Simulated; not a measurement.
The compound is TcCl2 (1T sheet).

The cell holds 3 atoms: 1 Tc and 2 Cl. Its edges and angles: a = 3.234 Å, b = 3.234 Å, c = 30.112 Å, α = 90.0°, β = 90.0°, γ = 120.0°. Vacuum lies along c.

```xyz
3
Lattice="-2.2870 0.0000 -2.2870 0.0000 2.2870 2.2870 17.3850 17.3850 -17.3850" Properties=species:S:1:pos:R:3
Tc    5.5298    5.5298   -5.5298
Cl    5.6515    7.9385   -5.6515
Cl    3.1212    5.4081   -5.4081
```

The structure was relaxed with PBEsol. The structure was generated from a model, not taken from a measurement. The runs that relaxed it are not among those shown. The program's search for lower electronic states was switched off, so nothing shows that the state found is the lowest. PAW set soft_2, made with PBE.

A constrained-RPA run (non-magnetic PBEsol; Tc d + anion p, bands v9 to c2, 6×6×1 mesh, medium accuracy) builds 11 functions on bands 11 eV wide, with 17.0 electrons in the window. The bare on-site interaction is 14.5 eV and the bare J 0.54 eV.

Q: Estimate U, U′ and J.

On the Tc d shell, U = 6.29 eV (43 % of the bare value), U′ = 5.46 eV, J = 0.41 eV.

The parent state is non-magnetic and the interaction static (zero frequency); U depends on the window and the orbitals, so it belongs to this model alone. A window that holds the anion p bands defines a model with explicit ligands; its U belongs to that model and is not the U of DFT+U.

The run (SCF and constrained RPA, PBEsol, TcCl2, 3 atoms, k-mesh 12×12×1, cutoff 500 eV, screening k-mesh 6×6×1) took 8.3 min on 4 threads of Arm Neoverse V1, shared host.

[Paths, hosts, dates, memory and timing lines, banners, echoed tables and standing remarks are left out of the program output.]

[Logs are printed without paths, hosts, clocks, repeated set-up lines and the standing remarks that a program may print on its own settings, such as how far it seeks lower states.]

[Runs of the session that timed out or met a known fault of the program may be left out.]

[Hosts, paths, dates, database ids (printed as entryN), source tags and the programs' standing remarks are cut or masked in the printed files.]
